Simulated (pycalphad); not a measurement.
All values are pycalphad results on the COST 507 light-alloy database (1999) (1 atm), not direct measurements. The database dates from 1999; later assessments differ in places, in temperatures and in the compounds included. Kinetics are ignored, which matters at the lower temperatures.

Molar enthalpy of Al-17.2Ti (at.%) in equilibrium (SER reference):

| T (°C) | H (kJ/mol) | phases |
|---|---|---|
| 1577 | 44.23 | LIQUID |
| 1502 | 41.67 | LIQUID |
| 1427 | 39.12 | LIQUID |
| 1352 | 36.59 | LIQUID |
| 1277 | 23.08 | LIQUID + AL3M_D022 |
| 1202 | 16.99 | AL3M_D022 + LIQUID |
| 1127 | 13.18 | AL3M_D022 + LIQUID |
| 1052 | 10.10 | AL3M_D022 + LIQUID |
| 977 | 7.33 | AL3M_D022 + LIQUID |
| 902 | 4.72 | AL3M_D022 + LIQUID |
| 827 | 2.19 | AL3M_D022 + LIQUID |
| 752 | -0.30 | AL3M_D022 + LIQUID |
| 677 | -2.77 | AL3M_D022 + LIQUID |
| 602 | -8.55 | AL3M_D022 + FCC_A1 |
| 527 | -10.94 | AL3M_D022 + FCC_A1 |
| 452 | -13.22 | AL3M_D022 + FCC_A1 |
| 377 | -15.43 | AL3M_D022 + FCC_A1 |
| 302 | -17.57 | AL3M_D022 + FCC_A1 |
| 227 | -19.64 | AL3M_D022 + FCC_A1 |

Cooling from 1352 °C to 602 °C, across the freezing range, releases 45.1 kJ/mol, or 1480 J/g. The slope is 34 J/(mol K) in the liquid and 32 J/(mol K) just below the solidus, where it includes any heat of precipitation. Liquidus 1336 °C, solidus 665 °C. Changes were sought between steps of 75 K, so a narrower field can be missed.

Database names, with the compositions (at.%) that they take in these runs: AL3M_D022: Al 75 Ti 25. FCC_A1 is fcc.
